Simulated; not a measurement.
These are frozen-core CCSD(T)/def2-TZVPP // BP86-D3(BJ)/def2-SVP in values and carry that method's errors.

Input for the program:
```yaml
crystal:
  periodic: [false, false, false]
  atoms:
    - { symbol: Zr, position_ang: [-0.346502, -0.010851, 0.129028] }
    - { symbol: O, position_ang: [-1.876585, 0.33827, -1.011191] }
    - { symbol: H, position_ang: [-2.63952, 0.518417, -1.574629] }
    - { symbol: O, position_ang: [-0.305152, -1.893597, 0.593125] }
    - { symbol: H, position_ang: [-0.284371, -2.830723, 0.82413] }
    - { symbol: O, position_ang: [-0.486947, 1.054034, 1.744265] }
    - { symbol: H, position_ang: [-0.548994, 1.58307, 2.549467] }
    - { symbol: O, position_ang: [1.285159, 0.455869, -0.81007] }
    - { symbol: H, position_ang: [2.096911, 0.688723, -1.277917] }
basis:
  gaussian: { orbitals: def2-TZVPP }
correlation:
  method: ccsd_t
```

Output:

```
Functional definition: HF
1508 factors; integrals over basis functions are off by at most 7.7e-4 eV
mean field evaluation 1: about -9479.3059 eV, gradient 7.9e1 eV
mean field evaluation 2: about -9479.4327 eV, gradient 7.9e1 eV
mean field evaluation 4: about -9489.2489 eV, gradient 3.0e0 eV
mean field evaluation 8: about -9489.3190 eV, gradient 1.5e-1 eV
mean field evaluation 16: about -9483.8699 eV, gradient 5.9e1 eV
mean field -9489.31911789 eV, -348.7260454910 hartree, gradient 2.0e-6 eV, S^2 0.000000; 0 other end points of the search recorded, 0 dependent functions left out
4 core orbitals not correlated
reference -9489.31911789 eV, -348.7260454910 hartree; 20, 20 occupied and 212, 212 virtual orbitals, 1508 factors
second order -36.02955867 eV of doubles, -0.00000000 eV of singles
cycle   1  -34.89984277 eV  change     1.1e0 eV  update   1.6e-1
cycle   2  -35.73431717 eV  change   -8.3e-1 eV  update   6.2e-2
cycle   3  -35.97454171 eV  change   -2.4e-1 eV  update   2.8e-2
cycle   4  -35.95630126 eV  change    1.8e-2 eV  update   8.5e-3
cycle   5  -35.94600661 eV  change    1.0e-2 eV  update   2.8e-3
cycle   6  -35.94804386 eV  change   -2.0e-3 eV  update   9.0e-4
cycle   7  -35.94766613 eV  change    3.8e-4 eV  update   2.6e-4
cycle   8  -35.94748815 eV  change    1.8e-4 eV  update   7.2e-5
cycle   9  -35.94751496 eV  change   -2.7e-5 eV  update   2.5e-5
perturbative correction -1.41790628 eV, -0.0521070946 hartree
Total energy: -9526.68453912 eV, -350.0991993941 hartree
```

Cost: roughly 7 core-minutes.
